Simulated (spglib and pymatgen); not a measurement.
Ce2Sc3Si4: orthorhombic, a = 7.2165 Å, b = 14.2407 Å, c = 7.5270 Å, α = 90.00°, β = 90.00°, γ = 90.00°.

**Question.** Give the spacings of the planes (211) and (1 3 -1) and the angle between them.

**Answer.** d(211) = 3.172 Å, d(1 3 -1) = 3.509 Å, angle between normals 66.7°; both lie in the zone [-4 3 5].

**Question.** Give the spacings of the planes (021) and (1 -2 2) and the angle between them.

**Answer.** d(021) = 5.173 Å, d(1 -2 2) = 3.022 Å, angle between normals 75.9°; both lie in the zone [6 1 -2].

**Question.** Give the spacings of the planes (-2 0 3) and (-2 3 0) and the angle between them.

**Answer.** d(-2 0 3) = 2.060 Å, d(-2 3 0) = 2.873 Å, angle between normals 63.0°; both lie in the zone [-3 -2 -2].

Structure: Materials Project mp-505512, relaxed with DFT. Worked out with spglib and pymatgen to 0.01 Å.
